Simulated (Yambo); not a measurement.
Material: KYO₂ (space group R-3m, No. 166) under isotropic strain of -0.7 % on all lattice vectors; a = 6.411 Å, b = 6.411 Å, c = 6.411 Å, α = 30.86°, β = 30.86°, γ = 30.86° (4 atoms in the cell). The PBEsol cell relaxed from Materials Project entry mp-8409 was given an isotropic strain of -0.7 % on all lattice vectors, and the atoms were relaxed again.

With PBEsol (pw.x of Quantum ESPRESSO, ONCV potentials, without SOC), the gap between the mesh's edge points (Γ → F) is 3.973 eV.

Task: What does a G0W0 run in Yambo give for it (4×4×4 Γ-centred k mesh, 122 bands and a 8 Ry block in the screening, 122 bands in G with the Bruneval-Gonze terminator, plasmon pole fitted at 27.2 eV)?

Result: The correction is 2.044 eV, giving 6.017 eV, 1.5 times the PBEsol value.  Convergence of the G0W0 settings was not tested. 

The structure is a Materials Project entry; no match was found in the copy of COD used, and its stability was not checked.
